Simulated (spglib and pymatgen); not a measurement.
## RbGeBiS$_{4}$ in P2₁/c

Space group P2₁/c (No. 14); a = 6.7194 Å, b = 6.9595 Å, c = 18.2905 Å, α = γ = 90.00°, β = 108.21°

```tsv
atom	site	symmetry	x	y	z
Rb	4e	1	0.2870	0.7430	0.0349
Ge	4e	1	0.2051	0.2703	0.1590
Bi	4e	1	0.7615	0.1888	0.2218
S	4e	1	0.0136	0.0166	0.3656
S	4e	1	0.4165	0.2390	0.0875
S	4e	1	0.0011	0.0103	0.1465
S	4e	1	0.4098	0.3307	0.2809
```

Q: Generate every atomic position in the conventional cell.

A: 28 atoms, in fractional coordinates:

```tsv
atom	x	y	z
Rb	0.2870	0.7430	0.0349
Rb	0.2870	0.7570	0.5349
Rb	0.7130	0.2430	0.4651
Rb	0.7130	0.2570	0.9651
Ge	0.2051	0.2297	0.6590
Ge	0.2051	0.2703	0.1590
Ge	0.7949	0.7297	0.8410
Ge	0.7949	0.7703	0.3410
Bi	0.2385	0.6888	0.2782
Bi	0.2385	0.8112	0.7782
Bi	0.7615	0.1888	0.2218
Bi	0.7615	0.3112	0.7218
S	0.0136	0.0166	0.3656
S	0.0136	0.4834	0.8656
S	0.9864	0.5166	0.1344
S	0.9864	0.9834	0.6344
S	0.4165	0.2390	0.0875
S	0.4165	0.2610	0.5875
S	0.5835	0.7390	0.4125
S	0.5835	0.7610	0.9125
S	0.0011	0.0103	0.1465
S	0.0011	0.4897	0.6465
S	0.9989	0.5103	0.3535
S	0.9989	0.9897	0.8535
S	0.4098	0.1693	0.7809
S	0.4098	0.3307	0.2809
S	0.5902	0.6693	0.7191
S	0.5902	0.8307	0.2191
```

The structure is the DFT-relaxed one (GGA, GGA+U or r2SCAN) of Materials Project entry mp-559227. Analysis: spglib and pymatgen, 0.01 Å.
